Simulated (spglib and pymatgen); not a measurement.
```cif
data_Dy2Pt4Si4
_chemical_formula_sum 'Dy2 Si4 Pt4'
_space_group_name_H-M_alt 'P4/nmm :1'
_space_group_IT_number 129
_space_group_name_Hall 'P 4ab 2ab -1ab'
_cell_length_a 4.15999
_cell_length_b 4.15999
_cell_length_c 9.87328
_cell_angle_alpha 90.000
_cell_angle_beta 90.000
_cell_angle_gamma 90.000
loop_
_space_group_symop_operation_xyz
  'x, y, z'
  '-y+1/2, x+1/2, z'
  '-x, -y, z'
  'y+1/2, -x+1/2, z'
  'x+1/2, -y+1/2, -z'
  '-y, -x, -z'
  '-x+1/2, y+1/2, -z'
  'y, x, -z'
  '-x+1/2, -y+1/2, -z'
  'y, -x, -z'
  'x+1/2, y+1/2, -z'
  '-y, x, -z'
  '-x, y, z'
  'y+1/2, x+1/2, z'
  'x, -y, z'
  '-y+1/2, -x+1/2, z'
loop_
_atom_site_label
_atom_site_type_symbol
_atom_site_symmetry_multiplicity
_atom_site_Wyckoff_symbol
_atom_site_fract_x
_atom_site_fract_y
_atom_site_fract_z
_atom_site_occupancy
Dy1 Dy 2 c 0.00000 0.50000 0.25417 1
Si1 Si 2 b 0.50000 0.50000 0.50000 1
Si2 Si 2 c 0.50000 0.00000 0.13454 1
Pt1 Pt 2 a 0.00000 0.00000 0.00000 1
Pt2 Pt 2 c 0.50000 0.00000 0.37548 1
```

Problem. Do the factor-group analysis of the Γ-point phonons.

Solution. Point group 4/mmm, 10 atoms in the primitive cell, 30 modes. Γ = 3A1g + 2B1g + 5Eg + 5A2u + 5Eu. Acoustic: A2u + Eu. IR active: 4A2u + 4Eu. Raman active: 3A1g + 2B1g + 5Eg. Silent: none. (Labels as in phonopy's character tables, standard setting.)

Coordinates from mp-1080061 of the Materials Project (computed, not measured). By spglib and pymatgen, symprec 0.01 Å.
